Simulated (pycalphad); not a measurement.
Source of the numbers: pycalphad with the COST 507 light-alloy database (1999); pressure 1 atm. The database dates from 1999; later assessments differ in places, in temperatures and in the compounds included. Diffusion is slow at the low end, where real alloys seldom reach equilibrium.

**Question.** How does the equilibrium phase assembly of Cu-0.8362Cr (wt.%) change on cooling from 1977 °C to 227 °C?

**Answer.** 
```csv
T (°C),phases above,phases below
1079.0,liquid,fcc + liquid
1074 ± 3,fcc + liquid,bcc + fcc
```
Changes were sought between steps of 50 K, so a narrower field can be missed.
